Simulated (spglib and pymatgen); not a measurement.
## Zn(InTe2)2 in I-4

Space group I-4 (No. 82); a = b = 6.209 Å, c = 12.495 Å, α = β = γ = 90.00°

```tsv
atom	site	symmetry	x	y	z
Zn	2a	-4..	0.0000	0.0000	0.0000
In	2b	-4..	0.0000	0.0000	0.5000
In	2d	-4..	0.5000	0.0000	0.2500
Te	8g	1	0.2383	0.2831	0.3691
```

**Question.** Generate every atomic position in the conventional cell.

**Answer.** 14 atoms, in fractional coordinates:

| atom | x | y | z |
|---|---|---|---|
| Zn | 0.0000 | 0.0000 | 0.0000 |
| Zn | 0.5000 | 0.5000 | 0.5000 |
| In | 0.0000 | 0.0000 | 0.5000 |
| In | 0.5000 | 0.5000 | 0.0000 |
| In | 0.0000 | 0.5000 | 0.7500 |
| In | 0.5000 | 0.0000 | 0.2500 |
| Te | 0.2169 | 0.7383 | 0.1309 |
| Te | 0.2383 | 0.2831 | 0.3691 |
| Te | 0.2617 | 0.2169 | 0.8691 |
| Te | 0.2831 | 0.7617 | 0.6309 |
| Te | 0.7169 | 0.2383 | 0.6309 |
| Te | 0.7383 | 0.7831 | 0.8691 |
| Te | 0.7617 | 0.7169 | 0.3691 |
| Te | 0.7831 | 0.2617 | 0.1309 |

Structure: Materials Project mp-20832, relaxed with DFT. (spglib and pymatgen; tolerance 0.01 Å.)
